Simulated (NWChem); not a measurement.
Isomers of C4H6S, each optimised at B3LYP/6-31G* with NWChem, gas phase unless a solvent is named. Flexible species stand in one conformer each, which need not be the lowest. Pople sets run with spherical d functions.

A: C1C=CSC1
B: CSCC#C
C: C=C=CSC
D: C#CCCS

Problem. Rank them by dipole (D), B3LYP/6-31G*, lowest first.

Solution. C (1.39), B (1.45), A (1.72), D (1.88)
